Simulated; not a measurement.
A set of cells, compared by their band gap.

Cell A: a sheet of composition Na2Cl2, 4 atoms, hexagonal cell of 4.64 Å (18.6 Å²), symmetry P-3m1, 3.0 Å thick under 16 Å of vacuum, in-plane vectors relaxed; planes from bottom to top: NaCl × 2; a model cell; spin state with PBE: run without spin, k-point mesh 12×12×1.
```yaml
crystal:
  lattice:
    - [4.63720, 0.00000, 0.00000]
    - [-2.31860, 4.01593, 0.00000]
    - [0.00000, 0.00000, 19.05000]
  atoms:
    - { symbol: Na, position: [0.33333, 0.66667, 0.43173] }
    - { symbol: Cl, position: [0.66667, 0.33333, 0.42102] }
    - { symbol: Na, position: [0.66667, 0.33333, 0.56827] }
    - { symbol: Cl, position: [0.33333, 0.66667, 0.57898] }
```

Cell B: a slab of NaCl (rock salt, Fm-3m) cut along (100), 8 atoms, square cell of 4.03 Å (16.2 Å²), symmetry P4/nmm, 8.6 Å thick under 16 Å of vacuum, in-plane vectors held at the crystal's; planes from bottom to top: NaCl × 4; all atoms within 0.5 Å of the crystal's sites, in a cell too small to show a reconstruction; spin state with PBE: run without spin, k-point mesh 8×8×1.
```xyz
8
Lattice="4.0275 0.0000 0.0000 0.0000 4.0275 0.0000 0.0000 0.0000 24.5438" Properties=species:S:1:pos:R:3 pbc="T T T"
Na     0.0000     0.0000     8.0715
Cl     2.0138     2.0138     7.9547
Cl     0.0000     0.0000    10.8612
Na     2.0138     2.0138    10.8196
Na     0.0000     0.0000    13.7242
Cl     2.0138     2.0138    13.6826
Cl     0.0000     0.0000    16.5891
Na     2.0138     2.0138    16.4723
```

Plane-wave PAW calculations with the program, its default PAW set, cutoff 420 eV, 500 eV for r2SCAN. The structures are at rest with PBE, within the held lattices; other levels are single points on them. Neutral cells; Fermi-Dirac smearing of at most 0.05 eV in the solids, energies taken to zero width. The lattices are those relaxed with PBE, so at other levels the solids can be strained, which adds to the spread. The structures are the rest points that the relaxations reached, not proven lowest. No correction for cell size. A dispersion term ran beside these levels; it doesn't touch the electrons. Gaps are highest filled to lowest empty Kohn-Sham level on the run's k-point mesh, states of defects and surfaces included; edges off the mesh make the true gap smaller, and under 0.08 eV counts as none.

### Question
Give the band gap (eV) at the level r2SCAN, cell by cell.

### Answer
```json
[
 {"cell": "A", "r2SCAN": "5.83"},
 {"cell": "B", "r2SCAN": "5.79"}
]
```

With r2SCAN the value differs by no more than 0.04 eV between the cells.

### Question
How do the other levels compare?

### Answer
```tsv
cell	PBE
A	5.07
B	4.97
```

With PBE the value of A exceeds that of B by 0.1 eV.
